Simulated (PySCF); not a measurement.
Level of theory: M06-2X/def2-TZVP in PySCF. Gas-phase values, no solvent. Excitations are Tamm–Dancoff values on a coarser integration grid. The basis has no diffuse functions, so Rydberg states are missing or too high.

Reference species (SMILES): `C1[C@@H]2O[C@H]12` (neutral, multiplicity 1).

```json
{
  "T1 excitation (TDA)": "5.84 eV",
  "HOMO–LUMO gap": "10.64 eV"
}
```

Changed species: `OC#CC`.

### Question
Give the shifts of the T1 excitation (TDA) and HOMO–LUMO gap.

### Answer
the T1 excitation (TDA) rises by 0.07 eV, to 5.91 eV; the HOMO–LUMO gap decreases by 1.35 eV, to 9.29 eV.
